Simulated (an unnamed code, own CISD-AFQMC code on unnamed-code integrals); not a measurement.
HClGe, SMILES `[Cl][GeH]` (excited triplet) (charge 0, multiplicity 3). This triplet is an excited state, 1.70 eV above the relaxed singlet at the level composite: frozen-core CCSD(T) with HF/cc-pVQZ and the correlation energy extrapolated as X^-3 from cc-pVTZ and cc-pVQZ, plus CCSDT(Q) minus CCSD(T) in cc-pVDZ // B3LYP-D3(BJ)/def2-TZVP (unnamed code).

Cartesian coordinates (Å):
```xyz
3

Cl     1.7188    -0.2202     0.0000
Ge    -0.2797     0.6376     0.0000
H     -1.4391    -0.4174     0.0000
```
Charge 0, spin multiplicity 3.

Frozen-core correlation energies in cc-pVDZ at a geometry from B3LYP-D3(BJ)/def2-TZVP, on an HF energy of -2535.39596 Ha (<S^2> = 2.01). Wave-function levels are from the unnamed code, the walk from an own CISD-AFQMC code on the unnamed code integrals (time step 0.005/Ha, trial state from CCSD amplitudes, largest double 0.03).

| level | correlation energy (mHa) |
|---|---|
| MP2 | -211.1 |
| CCSD | -236.9 |
| CCSD(T) | -243.1 |
| CCSDT(Q) | -244.3 |

Q: What correlation energy does phaseless AFQMC give, and where does it lie among these levels?

A: -244.4 ± 0.3 mHa (one standard error). AFQMC minus each level: MP2 -33.3 mHa, CCSD -7.4 mHa, CCSD(T) -1.3 mHa, CCSDT(Q) -0.1 mHa.
